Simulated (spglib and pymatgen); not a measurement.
Simulated powder pattern, Cu Kα1, λ = 1.54056 Å (kinematic, ideal powder, no thermal factors, no anomalous dispersion; the 14 strongest lines at most, above 1 %, up to 2θ = 90°):

| 2θ (°) | I/Imax (%) |
|---|---|
| 31.77 | 26 |
| 32.90 | 100 |
| 33.72 | 81 |
| 35.41 | 30 |
| 36.40 | 31 |
| 39.72 | 16 |
| 39.77 | 58 |
| 41.88 | 11 |
| 43.20 | 21 |
| 43.40 | 23 |
| 55.00 | 18 |
| 62.79 | 15 |
| 64.29 | 15 |
| 67.87 | 12 |

Problem. Which structure gives this pattern?
A) Ce(In2Pd)2, Pnma (No. 62), a = 18.3343 Å, b = 4.5291 Å, c = 7.3256 Å, α = β = γ = 90.00°
B) Ho5(In2Pd)2, Pbam (No. 55), a = 8.1157 Å, b = 18.2421 Å, c = 3.6179 Å, α = β = γ = 90.00°
C) Hf2InPd2, P4₂/mnm (No. 136), a = b = 7.4581 Å, c = 6.7555 Å, α = β = γ = 90.00°
D) Ce3Bi4Pd3, I-43d (No. 220), a = b = c = 10.0167 Å, α = β = γ = 90.00°

Solution. A, Ce(In2Pd)2, Pnma (No. 62), a = 18.3343 Å, b = 4.5291 Å, c = 7.3256 Å, α = β = γ = 90.00°

Other candidates: Ho5(In2Pd)2, DFT-relaxed, Materials Project mp-1191114; Ce3Bi4Pd3, DFT-relaxed, Materials Project mp-582142; Hf2InPd2, DFT-relaxed, Materials Project mp-1212691.

Structure: Materials Project mp-641911, relaxed with DFT. Analysis: spglib and pymatgen, 0.01 Å.
